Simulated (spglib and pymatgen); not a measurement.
Total pair distribution g(r) of the ideal crystal, all pairs weighted alike, broadened by a Gaussian of σ = 0.08 Å:

(r (Å), g(r)): (2.0, 0.00); (2.1, 0.11); (2.2, 1.08); (2.3, 3.28); (2.4, 3.37); (2.5, 1.51); (2.6, 0.76); (2.7, 0.53); (2.8, 1.58); (2.9, 2.12); (3.0, 1.10); (3.1, 0.65); (3.2, 0.59); (3.3, 1.34); (3.4, 1.45); (3.5, 0.49); (3.6, 0.04); (3.7, 0.04); (3.8, 0.27); (3.9, 0.53); (4.0, 0.68); (4.1, 1.08); (4.2, 1.27); (4.3, 1.72); (4.4, 1.74); (4.5, 2.07); (4.6, 1.94); (4.7, 1.10); (4.8, 0.82); (4.9, 0.81); (5.0, 0.35); (5.1, 0.41); (5.2, 0.60); (5.3, 0.68); (5.4, 0.93); (5.5, 0.90); (5.6, 0.71); (5.7, 0.65); (5.8, 0.62); (5.9, 0.63); (6.0, 1.65)

Which structure gives this pair distribution?
A) MgMnGe, P4/nmm, origin choice 1 (No. 129), a = b = 4.0116 Å, c = 6.5354 Å, α = β = γ = 90.00°
B) Ce2MgGe2, P4/mbm (No. 127), a = b = 7.4801 Å, c = 4.3833 Å, α = β = γ = 90.00°
C) Mg(Co2Ge3)2, I-42m (No. 121), a = b = 6.0995 Å, c = 8.5983 Å, α = β = γ = 90.00°
D) Mg(AlGe)2, P-3m1 (No. 164), a = b = 4.0936 Å, c = 6.7541 Å, α = β = 90.00°, γ = 120.00°

C, Mg(Co2Ge3)2, I-42m (No. 121), a = b = 6.0995 Å, c = 8.5983 Å, α = β = γ = 90.00°

Other candidates: Ce2MgGe2, DFT-relaxed, Materials Project mp-22511; MgMnGe, DFT-relaxed, Materials Project mp-20354; Mg(AlGe)2, DFT-relaxed, Materials Project mp-1232292.

Coordinates from mp-1206386 of the Materials Project (computed, not measured). Worked out with spglib and pymatgen to 0.01 Å.
